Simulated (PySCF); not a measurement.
GeH8N2Si, SMILES [SiH2]([NH][GeH3])N. Coordinates come from a B3LYP-D3(BJ)/def2-SVP optimisation. The structure was generated by enumeration, and PubChem lists no compound with its InChIKey, so it may never have been made. The values are those of a single conformer.

### Question
Give the equilibrium geometry at B3LYP-D3(BJ)/def2-SVP (PySCF confirms it by a frequency run) as bond lengths and angles. (An estimate is asked for; the answer gives what the named calculation found.)

### Answer
This is not unique; one that fits is 
Atoms: Si1 N2 N3 Ge4 H5 H6 H7 H8 H9 H10 H11 H12. Bond lengths (Å): Si1–N2 1.730, Si1–N3 1.735, Si1–H5 1.496, Si1–H6 1.497, N2–H7 1.015, N2–H8 1.015, N3–Ge4 1.846, N3–H9 1.018, Ge4–H10 1.545, Ge4–H11 1.548, Ge4–H12 1.539. Angles (°): N2–Si1–N3 109.3, N2–Si1–H5 103.6, N2–Si1–H6 117.1, N3–Si1–H5 115.4, N3–Si1–H6 103.9, H5–Si1–H6 108.0, Si1–N2–H7 121.5, Si1–N2–H8 120.3, H7–N2–H8 111.6, Si1–N3–Ge4 129.4, Si1–N3–H9 115.7, Ge4–N3–H9 114.5, N3–Ge4–H10 108.4, N3–Ge4–H11 112.3, N3–Ge4–H12 107.3, H10–Ge4–H11 108.5, H10–Ge4–H12 110.7, H11–Ge4–H12 109.6.
Charge 0, spin multiplicity 1.
